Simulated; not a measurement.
Consider the formation energy of the neutral Mo_V in VO2 (rutile, P4₂/mnm). Reaction: 24 VO2 (rutile) + Mo (bcc) → cell A + V (bcc).

Cell A: a supercell of 72 sites of VO2 (rutile, P4₂/mnm) with Mo on a V site (6 O at 1.92–1.96 Å); partly filled levels (a metallic host or states in the gap) with PBE; an odd number of electrons; spin state with PBE: parallel moments, net moment 24.8 μB a cell, k-point mesh 3×3×3.
```yaml
crystal:
  lattice:
    - [9.16720, 0.00000, 0.00000]
    - [0.00000, 9.16720, 0.00000]
    - [0.00000, 0.00000, 8.51586]
  atoms:
    - { symbol: Mo, position: [0.00000, 0.00000, 0.00000] }
    - { symbol: V, position: [0.25272, 0.25272, 0.17181] }
    - { symbol: O, position: [0.15132, 0.15132, 0.00000] }
    - { symbol: O, position: [0.34927, 0.34927, 0.00000] }
    - { symbol: O, position: [0.10042, 0.40026, 0.16636] }
    - { symbol: O, position: [0.40026, 0.10042, 0.16636] }
    - { symbol: V, position: [0.00000, 0.00000, 0.34095] }
    - { symbol: V, position: [0.24779, 0.24779, 0.50000] }
    - { symbol: O, position: [0.14870, 0.14870, 0.33160] }
    - { symbol: O, position: [0.35088, 0.35088, 0.33225] }
    - { symbol: O, position: [0.10009, 0.39867, 0.50000] }
    - { symbol: O, position: [0.39867, 0.10009, 0.50000] }
    - { symbol: V, position: [0.00000, 0.00000, 0.65905] }
    - { symbol: V, position: [0.25272, 0.25272, 0.82819] }
    - { symbol: O, position: [0.14870, 0.14870, 0.66840] }
    - { symbol: O, position: [0.35088, 0.35088, 0.66775] }
    - { symbol: O, position: [0.10042, 0.40026, 0.83364] }
    - { symbol: O, position: [0.40026, 0.10042, 0.83364] }
    - { symbol: V, position: [0.00000, 0.50000, 0.00000] }
    - { symbol: V, position: [0.25533, 0.74467, 0.16805] }
    - { symbol: O, position: [0.15052, 0.65048, 0.00000] }
    - { symbol: O, position: [0.34952, 0.84948, 0.00000] }
    - { symbol: O, position: [0.10097, 0.89903, 0.16567] }
    - { symbol: O, position: [0.39993, 0.60007, 0.16612] }
    - { symbol: V, position: [0.00000, 0.50000, 0.33388] }
    - { symbol: V, position: [0.25258, 0.74742, 0.50000] }
    - { symbol: O, position: [0.14982, 0.64979, 0.33277] }
    - { symbol: O, position: [0.35021, 0.85018, 0.33277] }
    - { symbol: O, position: [0.10117, 0.89883, 0.50000] }
    - { symbol: O, position: [0.39932, 0.60068, 0.50000] }
    - { symbol: V, position: [0.00000, 0.50000, 0.66612] }
    - { symbol: V, position: [0.25533, 0.74467, 0.83195] }
    - { symbol: O, position: [0.14982, 0.64979, 0.66723] }
    - { symbol: O, position: [0.35021, 0.85018, 0.66723] }
    - { symbol: O, position: [0.10097, 0.89903, 0.83433] }
    - { symbol: O, position: [0.39993, 0.60007, 0.83388] }
    - { symbol: V, position: [0.50000, 0.00000, 0.00000] }
    - { symbol: V, position: [0.74467, 0.25533, 0.16805] }
    - { symbol: O, position: [0.65048, 0.15052, 0.00000] }
    - { symbol: O, position: [0.84948, 0.34952, 0.00000] }
    - { symbol: O, position: [0.60007, 0.39993, 0.16612] }
    - { symbol: O, position: [0.89903, 0.10097, 0.16567] }
    - { symbol: V, position: [0.50000, 0.00000, 0.33388] }
    - { symbol: V, position: [0.74742, 0.25258, 0.50000] }
    - { symbol: O, position: [0.64979, 0.14982, 0.33277] }
    - { symbol: O, position: [0.85018, 0.35021, 0.33277] }
    - { symbol: O, position: [0.60068, 0.39932, 0.50000] }
    - { symbol: O, position: [0.89883, 0.10117, 0.50000] }
    - { symbol: V, position: [0.50000, 0.00000, 0.66612] }
    - { symbol: V, position: [0.74467, 0.25533, 0.83195] }
    - { symbol: O, position: [0.64979, 0.14982, 0.66723] }
    - { symbol: O, position: [0.85018, 0.35021, 0.66723] }
    - { symbol: O, position: [0.60007, 0.39993, 0.83388] }
    - { symbol: O, position: [0.89903, 0.10097, 0.83433] }
    - { symbol: V, position: [0.50000, 0.50000, 0.00000] }
    - { symbol: V, position: [0.74728, 0.74728, 0.17181] }
    - { symbol: O, position: [0.65073, 0.65073, 0.00000] }
    - { symbol: O, position: [0.84868, 0.84868, 0.00000] }
    - { symbol: O, position: [0.59974, 0.89958, 0.16636] }
    - { symbol: O, position: [0.89958, 0.59974, 0.16636] }
    - { symbol: V, position: [0.50000, 0.50000, 0.33589] }
    - { symbol: V, position: [0.75221, 0.75221, 0.50000] }
    - { symbol: O, position: [0.64912, 0.64912, 0.33225] }
    - { symbol: O, position: [0.85130, 0.85130, 0.33160] }
    - { symbol: O, position: [0.60133, 0.89991, 0.50000] }
    - { symbol: O, position: [0.89991, 0.60133, 0.50000] }
    - { symbol: V, position: [0.50000, 0.50000, 0.66411] }
    - { symbol: V, position: [0.74728, 0.74728, 0.82819] }
    - { symbol: O, position: [0.64912, 0.64912, 0.66775] }
    - { symbol: O, position: [0.85130, 0.85130, 0.66840] }
    - { symbol: O, position: [0.59974, 0.89958, 0.83364] }
    - { symbol: O, position: [0.89958, 0.59974, 0.83364] }
```

Reference: V (bcc, Im-3m), 1 atom in the cell; spin state with PBE: no moments, k-point mesh 28×28×28 on the run's own vectors. Conventional cell: a = b = c = 2.9986 Å, α = β = γ = 90.00°.

Reference: VO2 (rutile, P4₂/mnm), 72 atoms in the cell, the relaxed perfect crystal repeated, atoms not moved again; metallic (partly filled levels) with PBE; spin state with PBE: parallel moments, net moment 24.0 μB a cell, k-point mesh 3×3×3 on the run's own vectors.

Reference: Mo (bcc, Im-3m), 1 atom in the cell; spin state with PBE: run without spin, k-point mesh 26×26×26 on the run's own vectors. Conventional cell: a = 3.1612 Å, b = 3.1612 Å, c = 3.1612 Å, α = 90.00°, β = 90.00°, γ = 90.00°.

All numbers come from an electronic-structure code, plane waves with PAW, the program's default PAW set, cutoff 420 eV, 500 eV for r2SCAN. The structures are at rest with PBE, within the held lattices; other levels are single points on them. Neutral cells; Fermi-Dirac smearing of at most 0.10 eV in the solids, energies taken to zero width. The lattices are those relaxed with PBE, so at other levels the solids can be strained, which adds to the spread. Larger cells are relaxed from a start prepared with the learned potential CHGNet, on a coarser mesh till forces fall under 0.03 eV/Å, which some starts already meet. A dispersion term (D3(BJ), or D4 for r2SCAN) was computed beside these levels and is taken off wherever the name lacks it. The PAW files were made for PBE and serve at the other functionals too. Space groups of crystals are read within 0.01 Å. Static lattices, no vibrational contributions. The structures are the rest points that the relaxations reached, not proven lowest. The d electrons get no Hubbard U. No search over spin orders was made beyond those shown. Values are for these cell sizes. Mesh and cell size may move defect energies by 0.1 eV or more. The value holds for the reservoirs listed; other chemical potentials shift it. Where moments are parallel, another order may lie lower. Cell A has symmetry Cmmm within 0.02 Å and got no random move, so less symmetric positions, which may lie lower, weren't tried.

Q: What value does PBE give?

A: 1.43 eV, for 24 VO2 (rutile) + Mo (bcc) → cell A + V (bcc).

Q: List the value at the remaining levels and say how far they part.

A: 
```
Functional  value (eV)  less PBE
----------  ----------  --------
r2SCAN            1.19     -0.24
```

The levels shown span 0.24 eV, from r2SCAN (1.19) to PBE (1.43).
